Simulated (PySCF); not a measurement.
Gas-phase reaction: 4 AlHCl2 ⇌ 2 AlH2Cl + 3 Cl2 + 2 Al

Method: PySCF energies (xtb for GFN2) plus ideal-gas RRHO corrections (1 bar). † marks an energy on the PBE0/def2-TZVP geometry and frequencies; other levels use their own. CCSD(T) freezes the core. 6-31G* has spherical d functions here. Open shells (unrestricted): Al (multiplicity 2); the rest are closed-shell singlets. GFN2 has no spin-polarisation term. Spin-orbit splitting is ignored; it lowers the true energy and changes the entropy of Al. B3LYP is the form with VWN-RPA correlation. AlHCl2, AlH2Cl: computed as isolated molecules; such fragments, hydroxides, amides, oligomers or adducts are transient or little studied in the gas. CCSD(T) isn't extrapolated to the basis-set limit.

```json
[
 {"level": "B3LYP/6-31G*", "ΔH°(298 K), kJ": "1810"},
 {"level": "B3LYP/def2-TZVP†", "ΔH°(298 K), kJ": "(withheld)"},
 {"level": "CCSD(T)/def2-TZVPP†", "ΔH°(298 K), kJ": "1857"},
 {"level": "GFN2-xTB", "ΔH°(298 K), kJ": "2164"},
 {"level": "HF/6-31G*", "ΔH°(298 K), kJ": "1859"},
 {"level": "HF/def2-TZVP†", "ΔH°(298 K), kJ": "(withheld)"},
 {"level": "PBE/def2-SVP", "ΔH°(298 K), kJ": "(withheld)"},
 {"level": "LDA/def2-TZVP†", "ΔH°(298 K), kJ": "1858"},
 {"level": "ωB97X-V/def2-TZVP†", "ΔH°(298 K), kJ": "(withheld)"}
]
```

Q: What belongs in the gaps?

A: 
- B3LYP/def2-TZVP†, ΔH°(298 K), kJ: 1795
- HF/def2-TZVP†, ΔH°(298 K), kJ: 1824
- PBE/def2-SVP, ΔH°(298 K), kJ: 1838
- ωB97X-V/def2-TZVP†, ΔH°(298 K), kJ: 1885
